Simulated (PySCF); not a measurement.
Gas-phase reaction: 2 BCl2 + 2 NH3 = 2 HBNH + H2 + 4 Cl

Computed with PySCF (xtb for GFN2) and rigid-rotor harmonic-oscillator thermochemistry at 1 bar. † marks an energy on the PBE0/def2-TZVP geometry and frequencies; other levels use their own. MP2 freezes the core. 6-31G* has spherical d functions here. Open shells (unrestricted): BCl2 (multiplicity 2), Cl (multiplicity 2, electronic degeneracy 6); the rest are closed-shell singlets. GFN2 has no spin-polarisation term. Spin-orbit splitting is ignored; it lowers the true energy and changes the entropy of Cl. B3LYP is the form with VWN-RPA correlation. HBNH: computed as isolated molecules; such fragments, hydroxides, amides, oligomers or adducts are transient or little studied in the gas. MP2 isn't extrapolated to the basis-set limit; its ΔH°(298 K) is 678.4 kJ in def2-SVP and 764.3 kJ in def2-TZVPP. The harmonic model lacks anharmonicity and excited electronic states, which grow with temperature; levels with a mode under 35 cm⁻¹ are left out.

ΔH° and ΔS° at 298 K: B3LYP/6-31G* 658 kJ, 297 J/K; GFN2-xTB 529 kJ, 301 J/K; M06-2X/def2-TZVP† 745 kJ, 298 J/K; MP2/def2-SVP† 678 kJ, 298 J/K; MP2/def2-TZVPP† 764 kJ, 298 J/K.

### Question
With the heat capacities included, give log10 K (1 bar) at 800, 1000, 1200, 1600, 1800 K from B3LYP/6-31G*, GFN2-xTB, M06-2X/def2-TZVP†, MP2/def2-SVP†, MP2/def2-TZVPP†.

### Answer
```tsv
T (K)	B3LYP/6-31G*	GFN2-xTB	M06-2X/def2-TZVP†	MP2/def2-SVP†	MP2/def2-TZVPP†
800	-26.7	-18.0	-32.3	-28.0	-33.6
1000	-17.8	-10.8	-22.3	-18.8	-23.3
1200	-11.8	-6.0	-15.5	-12.7	-16.4
1600	-4.3	0.1	-7.1	-4.9	-7.7
1800	-1.7	2.2	-4.2	-2.3	-4.8
```
